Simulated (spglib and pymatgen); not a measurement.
Y3BeCrS7: one structure

Space group P6₃ (No. 173); a = b = 9.5886 Å, c = 6.0061 Å, α = β = 90.00°, γ = 120.00°

| atom | site | symmetry | x | y | z |
|---|---|---|---|---|---|
| Y | 6c | 1 | 0.2450 | 0.3930 | 0.2651 |
| Be | 2b | 3.. | 0.6667 | 0.3333 | 0.3482 |
| Cr | 2a | 3.. | 0.0000 | 0.0000 | 0.4609 |
| S | 6c | 1 | 0.2269 | 0.0884 | 0.2039 |
| S | 6c | 1 | 0.5828 | 0.1029 | 0.4846 |
| S | 2b | 3.. | 0.3333 | 0.6667 | 0.4984 |

List the strongest reflections for Cu Kα radiation (λ = 1.54184 Å).

Simulated powder pattern, Cu Kα, λ = 1.54184 Å (kinematic, ideal powder, no thermal factors, no anomalous dispersion; the 30 strongest lines at most, above 1 %, up to 2θ = 90°):

| 2θ (°) | I/Imax (%) | hkl |
|---|---|---|
| 10.65 | 28 | (1 0 -1 0) |
| 18.23 | 75 | (1 0 -1 1) |
| 23.75 | 43 | (1 1 -2 1) |
| 26.09 | 74 | (2 0 -2 1) |
| 28.44 | 64 | (2 1 -3 0)+(1 2 -3 0) |
| 29.75 | 16 | (0002) |
| 32.18 | 62 | (1 2 -3 1)+(2 1 -3 1) |
| 35.27 | 42 | (1 1 -2 2) |
| 35.72 | 100 | (3 0 -3 1) |
| 36.94 | 69 | (2 0 -2 2) |
| 37.52 | 29 | (2 2 -4 0) |
| 39.11 | 24 | (3 1 -4 0)+(1 3 -4 0) |
| 41.62 | 69 | (2 1 -3 2)+(1 2 -3 2) |
| 42.02 | 57 | (1 3 -4 1)+(3 1 -4 1) |
| 44.52 | 17 | (3 0 -3 2) |
| 46.67 | 12 | (1 0 -1 3) |
| 49.90 | 25 | (1 3 -4 2)+(3 1 -4 2) |
| 50.24 | 26 | (2 3 -5 1)+(3 2 -5 1) |
| 50.36 | 29 | (1 4 -5 0)+(4 1 -5 0) |
| 50.62 | 22 | (2 0 -2 3) |
| 52.77 | 33 | (4 1 -5 1)+(1 4 -5 1) |
| 56.75 | 16 | (3 0 -3 3) |
| 61.36 | 18 | (1 3 -4 3)+(3 1 -4 3) |
| 67.32 | 13 | (4 2 -6 2)+(2 4 -6 2) |
| 67.92 | 15 | (2 3 -5 3)+(3 2 -5 3) |
| 70.03 | 12 | (4 1 -5 3)+(1 4 -5 3) |
| 70.50 | 13 | (5 1 -6 2)+(1 5 -6 2) |
| 76.68 | 12 | (4 3 -7 2)+(3 4 -7 2) |
| 76.95 | 22 | (1 6 -7 1)+(6 1 -7 1) |
| 83.64 | 13 | (1 4 -5 4)+(4 1 -5 4) |

Coordinates from mp-1191316 of the Materials Project (computed, not measured). (spglib and pymatgen; tolerance 0.01 Å.)
